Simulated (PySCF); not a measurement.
CCl₂F₂, charge -1, doublet, at the geometry of the source list (a state made from the parent by changing its charge; the spin is typed, not shown lowest) (in this run its highest filled SCF level lies above zero, so its values depend strongly on the basis, on diffuse functions most of all); DF-B3LYP/aug-cc-pVDZ in PySCF.

PySCF was given this input:
```python
from pyscf import gto, scf, dft
import numpy

mol = gto.M(
    atom='''
F    -0.063700   -0.925900   -1.022100
C    -0.007300   -0.080000    0.004100
F    -0.094600   -0.813500    1.111400
Cl   -1.373000    1.040800   -0.074700
Cl    1.538700    0.778600   -0.018700
''',
    basis='aug-cc-pvdz',
    charge=-1,
    spin=1,
    verbose=4,
)
print('smallest overlap eigenvalue', numpy.linalg.eigvalsh(mol.intor('int1e_ovlp'))[0])

mf = dft.UKS(mol)
mf.xc = 'b3lyp'
mf = mf.density_fit(auxbasis='def2-universal-jkfit')
mf = scf.addons.remove_linear_dep_(mf, threshold=1e-5, lindep=1e-5)
mf.kernel()
```

### Question
Predict the main parts of the log of this PySCF run.

### Answer

```
PySCF version 2.14.0

[INPUT] verbose = 4
[INPUT] num. atoms = 5
[INPUT] num. electrons = 59
[INPUT] charge = -1
[INPUT] spin (= nelec alpha-beta = 2S) = 1
[INPUT] symmetry False subgroup None
[INPUT] Mole.unit = angstrom
[INPUT] Symbol           X                Y                Z      unit          X                Y                Z       unit  Magmom
[INPUT]  1 F     -0.063700000000  -0.925900000000  -1.022100000000 AA   -0.120375554135  -1.749697418735  -1.931489071918 Bohr   0.0
[INPUT]  2 C     -0.007300000000  -0.080000000000   0.004100000000 AA   -0.013795000709  -0.151178089965   0.007747877111 Bohr   0.0
[INPUT]  3 F     -0.094600000000  -0.813500000000   1.111400000000 AA   -0.178768091384  -1.537292202334   2.100241614842 Bohr   0.0
[INPUT]  4 Cl    -1.373000000000   1.040800000000  -0.074700000000 AA   -2.594593969028   1.966826950447  -0.141162541505 Bohr   0.0
[INPUT]  5 Cl     1.538700000000   0.778600000000  -0.018700000000 AA    2.907721587868   1.471340760586  -0.035337878529 Bohr   0.0

nuclear repulsion = 303.565314050594
number of shells = 40
number of NR pGTOs = 205
number of NR cGTOs = 123
basis = aug-cc-pvdz
ecp = {}
input.py:22: DeprecationWarning: remove_linear_dep_ is deprecated and will be removed in a future release. Linear dependency handling is now built into the SCF procedure by default. Linear dependency removal can be controlled using the following settings:
  pyscf.scf.hf.remove_overlap_zero_eigenvalue = True
  pyscf.scf.hf.overlap_zero_eigenvalue_threshold = 1e-6

  mf = scf.addons.remove_linear_dep_(mf, threshold=1e-5, lindep=1e-5)
smallest overlap eigenvalue 0.0008148554415561782

******** <class 'pyscf.df.df_jk.DFUKS'> ********
method = DFUKS
initial guess = minao
damping factor = 0
level_shift factor = 0
DIIS = <class 'pyscf.scf.diis.CDIIS'>
diis_start_cycle = 1
diis_space = 8
diis_damp = 0
SCF conv_tol = 1e-09
SCF conv_tol_grad = None
SCF max_cycles = 50
direct_scf = False
number electrons alpha = 30  beta = 29
XC library pyscf.dft.libxc version 7.1.2
    S. Lehtola, C. Steigemann, M. J. T. Oliveira, and M. A. L. Marques,  SoftwareX 7, 1–5 (2018)
XC functionals = b3lyp
    P. J. Stephens, F. J. Devlin, C. F. Chabalowski, and M. J. Frisch,  J. Phys. Chem. 98, 11623 (1994)
radial grids:
    Treutler-Ahlrichs [JCP 102, 346 (1995); DOI:10.1063/1.469408] (M4) radial grids

becke partition: Becke, JCP 88, 2547 (1988); DOI:10.1063/1.454033
pruning grids: <function nwchem_prune>
grids dens level: 3
symmetrized grids: False
atomic radii adjust function: <function treutler_atomic_radii_adjust>
small_rho_cutoff = 0
Set gradient conv threshold to 3.16228e-05
tot grids = 80408
******** <class 'pyscf.df.df.DF'> ********
auxbasis = def2-universal-jkfit
init E= -1158.93943448655

cycle= 1 E= -1158.11577005982  delta_E= 0.824  |g|= 0.499  |ddm|= 3.58
cycle= 2 E= -1158.0232770248  delta_E= 0.0925  |g|= 0.746  |ddm|= 9.02
cycle= 3 E= -1158.21735516582  delta_E= -0.194  |g|= 0.12  |ddm|= 8.46
cycle= 4 E= -1158.22522972632  delta_E= -0.00787  |g|= 0.0117  |ddm|= 4.57
cycle= 5 E= -1158.22543103973  delta_E= -0.000201  |g|= 0.0161  |ddm|= 2.65
cycle= 6 E= -1158.22555647663  delta_E= -0.000125  |g|= 0.00905  |ddm|= 0.737
cycle= 7 E= -1158.22561674136  delta_E= -6.03e-05  |g|= 0.00417  |ddm|= 0.792
cycle= 8 E= -1158.22563230388  delta_E= -1.56e-05  |g|= 0.000909  |ddm|= 0.513
cycle= 9 E= -1158.22563320832  delta_E= -9.04e-07  |g|= 0.000204  |ddm|= 0.129
cycle= 10 E= -1158.22563327606  delta_E= -6.77e-08  |g|= 3.03e-05  |ddm|= 0.0328
cycle= 11 E= -1158.22563327885  delta_E= -2.79e-09  |g|= 2.17e-05  |ddm|= 0.00367
cycle= 12 E= -1158.2256332794  delta_E= -5.45e-10  |g|= 5.92e-06  |ddm|= 0.00201
Extra cycle  E= -1158.22563327941  delta_E= -1.89e-11  |g|= 8.01e-06  |ddm|= 0.000661
converged SCF energy = -1158.22563327941  <S^2> = 0.75171332  2S+1 = 2.0017126
```
